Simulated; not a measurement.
**Cost against accuracy: kpoints.mp_grid.grid for BaS (Fm-3m, 2 atoms in the cell)**

```yaml
crystal:
  lattice:
    - [0.00000, 3.30535, 3.30535]
    - [3.30535, 0.00000, 3.30535]
    - [3.30535, 3.30535, 0.00000]
  atoms:
    - { symbol: Ba, position: [0.00000, 0.00000, 0.00000] }
    - { symbol: S, position: [0.50000, 0.50000, 0.50000] }
```

Method of the run: PBE0, default PAW files made with PBE (plane waves).

Base settings: basis.ecutwfc = 420 eV; kpoints.mp_grid.grid = 5 5 5; hamiltonian.xc = pbe0; hamiltonian.pseudopotentials = {kind: paw} (the program's default PAW files); scf.occupations.method = gaussian; scf.occupations.width = 0.01 eV.

Misses are taken against the tightest run, 6 6 6, which need not be fully converged itself. The energy is the free energy per atom.

Core times come from one kind of shared machine and are given to one figure; runs under 30 s give none.

The starting cell comes from a database of computed structures (which also holds hypothetical and non-ambient phases and stackings), without a prior relaxation at this level. Its lattice was rescaled by a random factor within 2.5 % of one. In the base run, with a pressure of about -3 GPa the cell is away from its equilibrium volume at this level. The program's pressure includes its estimate of the finite-basis (Pulay) stress.

The runs (kpoints.mp_grid.grid): 2 2 2 | 3 3 3 | 4 4 4 | 5 5 5 | 6 6 6.

Problem. Which is the coarsest setting among those run that, with all tighter ones, holds the energy within 10 meV/atom of the reference, and what does it save?

Solution. 3 3 3, off by 8.3 meV/atom; it ran in under 30 s, against roughly 100 s for the reference.

Problem. Which is the coarsest setting among those run that, with all tighter ones, holds the energy within 0.5 meV/atom of the reference, and what does it save?

Solution. 5 5 5, off by 0.12 meV/atom; its saving against the reference is no more than about a factor of 2 in time.

```tsv
kpoints.mp_grid.grid	energy less reference (meV/atom)	pressure less reference (GPa)	core time / reference (rough)
2 2 2	101.34	0.70	–
3 3 3	8.28	0.09	–
4 4 4	0.99	0.01	0.3
5 5 5	0.12	0.00	0.5
6 6 6	0.00	0.00	1
```

Keys are those of the program.
